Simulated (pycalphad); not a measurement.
An equivalent pycalphad script:

```python
from pycalphad import Database, equilibrium, calculate, variables as v
import numpy as np
db = Database('COST507.tdb')
comps = ['CU', 'CR', 'VA']
phases = ['BCC_A2', 'FCC_A1', 'LIQUID']
eq = equilibrium(db, comps, phases, {v.X('CR'): 0.291, v.T: np.arange(2400, 499, -75), v.P: 101325, v.N: 1}, output=['HM', 'SM'])
```

Computed with pycalphad from the COST 507 light-alloy database (1999), at 1 atm. These are 1990s assessments: newer ones move some temperatures and phases. Amounts are mole fractions of atoms. Kinetics are ignored, which matters at the lower temperatures.

Results at three of the temperatures:

```
T = 1575.00 K, P = 101325 Pa, N = 1 mol of atoms
G = -85732 J/mol, H = 49500 J/mol, S = 85.86 J/(mol K)  (SER reference)
chemical potentials (J/mol): Cu -90625, Cr -73813
phase             fraction      x(Cu)      x(Cr)
LIQUID              0.7521     0.9427     0.0573
BCC_A2              0.2479   1.62e-07     1.0000
```

```
T = 1425.00 K, P = 101325 Pa, N = 1 mol of atoms
G = -73186 J/mol, H = 42942 J/mol, S = 81.49 J/(mol K)  (SER reference)
chemical potentials (J/mol): Cu -77273, Cr -63229
phase             fraction      x(Cu)      x(Cr)
LIQUID              0.7286     0.9731     0.0269
BCC_A2              0.2714   3.57e-08     1.0000
```

```
T = 975.00 K, P = 101325 Pa, N = 1 mol of atoms
G = -41969 J/mol, H = 18289 J/mol, S = 61.80 J/(mol K)  (SER reference)
chemical potentials (J/mol): Cu -44705, Cr -35302
phase             fraction      x(Cu)      x(Cr)
FCC_A1              0.7092     0.9997   0.000295
BCC_A2              0.2908   1.37e-11     1.0000
```

Changes of the phase set, refined by bisection:

```tsv
T (K)	phases above	phases below
1784.3	liquid	bcc + liquid
1347 ± 1	bcc + liquid	bcc + fcc
```

FCC_A1 is fcc; BCC_A2 is bcc.
